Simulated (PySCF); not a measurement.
Isomers of C3H4O. Gas-phase values, no solvent. One relaxed conformer stands for each flexible species; it need not be the lowest. Strings in code marks are SMILES.

The four lowest singlet excitations (Tamm–Dancoff). These are M06-2X/def2-TZVP (PySCF 2.14.0) values and carry that method's errors. Excitations are Tamm–Dancoff values on a coarser integration grid. The basis has no diffuse functions, so Rydberg states are missing or too high.

```tsv
state	energy (eV)	wavelength (nm)	oscillator strength
S1	7.24	171	0.000
S2	7.86	158	0.444
S3	8.02	155	0.027
S4	8.13	153	0.007
```

Q: Identify which member gives these states.
(A) `O=C1CC1`
(B) `C1[C@@H]2O[C@H]12`
(C) `C=C1CO1`
(D) `C#COC`

A: C, `C=C1CO1`
